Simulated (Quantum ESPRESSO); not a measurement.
```
Mg2H2O3
1.0
    3.09963     0.00000     0.00000
   -1.54981     2.68436     0.00000
    0.00000     0.00000     7.53697
Mg H O
2 2 3
Direct
  0.33333   0.66667   0.16292
  0.66667   0.33333   0.83708
  0.33333   0.66667   0.56877
  0.66667   0.33333   0.43123
  0.33333   0.66667   0.69726
  0.66667   0.33333   0.30274
  0.00000   0.00000   0.00000
```
The geometry is a computed Materials Project entry, not a measured one. It is Mg2H2O3 in P-3m1; whether this form has been observed was not checked. Stability against distortions was not tested. Forces on the atoms reach 0.17 eV/Å at this level.

A lattice sum over point charges, one formal value an element (Mg +2, H +1, O -2), with no Sternheimer factor, costs far less than a self-consistent run. Taken along the main axis of each site's self-consistent tensor, it gives:

| site | V along that axis, point charges (a.u.) |
|---|---|
| Mg (atoms 1, 2) | 0.029 |
| H (atoms 3, 4) | -0.663 |
| O1 (atoms 5, 6) | 0.311 |
| O2 (atom 7) | -0.004 |

Problem. How do the values of PBE PAW (JTH datasets; density from pw.x of a modified build of Quantum ESPRESSO, gradients reconstructed from it by a script) compare?

Solution. 
| site | Vzz, PAW (a.u.) | PAW over point charges |
|---|---|---|
| Mg | 0.032 | 1.1 |
| H | 0.454 | -0.7 |
| O1 | 1.451 | 4.7 |
| O2 | -0.161 | 39 |
Along that axis the sign differs on H.  Cores are frozen. Against all-electron runs on small test molecules, this scheme's |Vzz| missed by −3 to +1 % on H, −2 to +6 % on O. Mg had no test against all-electron runs.
